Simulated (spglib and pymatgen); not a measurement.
## Ti2AlGe3 structure problem

Space group Amm2 (No. 38); a = 3.6744 Å, b = 3.6740 Å, c = 14.0585 Å, α = 90.00°, β = 90.00°, γ = 90.00°

```json
[
 {"atom": "Ti", "site": "2a", "symmetry": "mm2", "x": "0.0000", "y": "0.0000", "z": "0.0986"},
 {"atom": "Ti", "site": "2b", "symmetry": "mm2", "x": "0.5000", "y": "0.5000", "z": "0.4010"},
 {"atom": "Al", "site": "2b", "symmetry": "mm2", "x": "0.5000", "y": "0.5000", "z": "0.7487"},
 {"atom": "Ge", "site": "2a", "symmetry": "mm2", "x": "0.0000", "y": "0.0000", "z": "0.7514"},
 {"atom": "Ge", "site": "2a", "symmetry": "mm2", "x": "0.0000", "y": "0.0000", "z": "0.4336"},
 {"atom": "Ge", "site": "2b", "symmetry": "mm2", "x": "0.5000", "y": "0.5000", "z": "0.0667"}
]
```

Problem. Which reflections appear in the electron diffraction pattern down [010]?

Solution. one of each Friedel pair, out to 0.71 1/Å (kinematic intensities, thin crystal, no double diffraction; above 0.5 % of the strongest):

```csv
hkl,g (1/Å),d (Å),I (%)
002,0.142,7.029,1.3
100,0.272,3.674,0.9
102,0.307,3.256,1.6
1 0 -2,0.307,3.256,1.6
104,0.394,2.540,4.1
1 0 -4,0.394,2.540,4.1
006,0.427,2.343,100
106,0.506,1.976,17
1 0 -6,0.506,1.976,17
200,0.544,1.837,80
108,0.631,1.585,3.5
1 0 -8,0.631,1.585,3.5
206,0.692,1.446,36
2 0 -6,0.692,1.446,36
0 0 10,0.711,1.406,0.9
```

Coordinates from mp-1217076 of the Materials Project (computed, not measured). Worked out with spglib and pymatgen to 0.01 Å.
